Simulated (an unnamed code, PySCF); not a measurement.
Mo(NH)(S)(F)(NH2) (FH3MoN2S), SMILES [NH]=[Mo]([NH2])([F])=[S], multiplicity 1.

Coordinates come from a PBE0-D3(BJ)/def2-SVP optimisation. The multiplicity is an assumed one; no other spin state was optimised. The structure was generated by enumeration; whether it is a known compound was not checked. The def2 effective core potentials stand for the cores of Mo; spin–orbit coupling is left out. One conformer was computed; it need not be the lowest.

Vertical ionisation energy (IE) and electron affinity (EA) in eV. Rows of orbital energies are one-electron estimates. Where ΔSCF, EOM or ADC give a negative EA the extra electron is unbound and the value depends on the basis.

| level | IE | EA |
|---|---|---|
| −ε(HOMO), −ε(LUMO), B3LYP/def2-TZVP (PySCF) | 7.29 | 2.58 |
| −ε(HOMO), −ε(LUMO), PBE/def2-TZVP (PySCF) | 6.33 | 3.07 |
| ΔSCF, PBE0/def2-SVPD (unnamed code), final states of multiplicity 2 and 2 | 9.54 | 0.75 |
| ΔSCF, PBE/def2-SVPD (unnamed code), final states of multiplicity 2 and 2 | 9.37 | 0.39 |

**Question.** What vertical singlet–triplet gap does ΔSCF give with PBE0/def2-SVPD (unnamed code) and with PBE/def2-SVPD (unnamed code)? (An estimate is asked for; the answer gives what the named calculation found.)

**Answer.** 2.91 and 3.16 eV (triplet above singlet where positive).
